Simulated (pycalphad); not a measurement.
CALPHAD calculation (pycalphad, COST 507 light-alloy database (1999)), 1 atm. The database dates from 1999; later assessments differ in places, in temperatures and in the compounds included. Amounts are mole fractions of atoms.

Task: Compare equilibrium and Scheil-Gulliver solidification of Ti-11.45Mn (at.%).

Result: Both start at the liquidus, 1793 K. In full equilibrium the last liquid goes at 1660 K (range 133 K), and at 1630 K the alloy holds bcc. With no diffusion in the solid (Scheil-Gulliver, steps of 4 K) the liquid lasts to an invariant point at 1456 K (range 337 K), where the last 0.05 of it freezes; the solid then holds bcc 0.98, BETA_TIMN 0.02.

```json
[
 {"last step ahead of the change, T (K)": "1793", "liquid left there": "1.00", "liquid composition there (at.%)": "11.5 Mn", "solids forming below it": "bcc"},
 {"last step ahead of the change, T (K)": "1456", "liquid left there": "0.05", "liquid composition there (at.%)": "38.0 Mn", "solids forming below it": "bcc + BETA_TIMN"}
]
```
Solids once formed stay as they are in this model, so peritectic reactions do not proceed; the changes are located to one step.
